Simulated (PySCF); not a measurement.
Job for PySCF: R-BP86/6-31G* on AlF, a point of a bond scan (R = 3.343 Å).

```python
from pyscf import gto, scf, dft, mp
from pyscf.data.elements import chemcore

mol = gto.M(
    atom='''
    Al   -0.00000000   -0.00000000   -0.68383978
    F     0.00000000    0.00000000    2.65937690
    ''',
    basis='6-31g*',
    cart=True,
    charge=0, spin=0, verbose=3, max_memory=1800)
mf = dft.RKS(mol, xc='b88,p86')
mf.conv_tol = 1e-8
mf.max_cycle = 100
mf.kernel()
if not mf.converged:
    mf = mf.newton().run(mf.mo_coeff, mf.mo_occ)
```

Output:

```
converged SCF energy = -342.15402730085
```

Self-consistency was reached.

Cost: about 0.5 core-seconds (a rough figure).
